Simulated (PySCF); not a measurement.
Gas-phase reaction: 2 SiHCl₂ + SiCl₄ ⇌ 2 HCl + 3 SiCl₂

Energies from PySCF, thermal terms from the rigid-rotor harmonic-oscillator model, ideal gas at 1 bar. † marks an energy on the PBE0/def2-TZVP geometry and frequencies; other levels use their own. 6-31G* has spherical d functions here. Open shells (unrestricted): SiHCl₂ (multiplicity 2); the rest are closed-shell singlets. B3LYP is the form with VWN-RPA correlation. SiHCl₂: computed as isolated molecules; such fragments, hydroxides, amides, oligomers or adducts are transient or little studied in the gas. The harmonic model lacks anharmonicity and excited electronic states, which grow with temperature; levels with a mode under 35 cm⁻¹ are left out.

ΔH° and ΔS° at 298 K: B3LYP/def2-TZVP† 239 kJ, 294 J/K; HF/6-31G* 343 kJ, 298 J/K; HF/def2-TZVP† 356 kJ, 294 J/K; PBE/def2-SVP 259 kJ, 292 J/K; PBE/def2-TZVP† 260 kJ, 294 J/K; PBE0/def2-SVP† 297 kJ, 294 J/K.

With the heat capacities included, give log10 K (1 bar) at 600, 1000, 1400, 1800, 2000 K from B3LYP/def2-TZVP†, HF/6-31G*, HF/def2-TZVP†, PBE/def2-SVP, PBE/def2-TZVP†, PBE0/def2-SVP†.


```tsv
T (K)	B3LYP/def2-TZVP†	HF/6-31G*	HF/def2-TZVP†	PBE/def2-SVP	PBE/def2-TZVP†	PBE0/def2-SVP†
600	-5.5	-14.3	-15.7	-7.3	-7.3	-10.5
1000	2.6	-2.5	-3.5	1.5	1.6	-0.4
1400	6.0	2.4	1.6	5.1	5.2	3.8
1800	7.8	5.1	4.4	7.0	7.2	6.1
2000	8.4	6.0	5.3	7.7	7.8	6.9
```
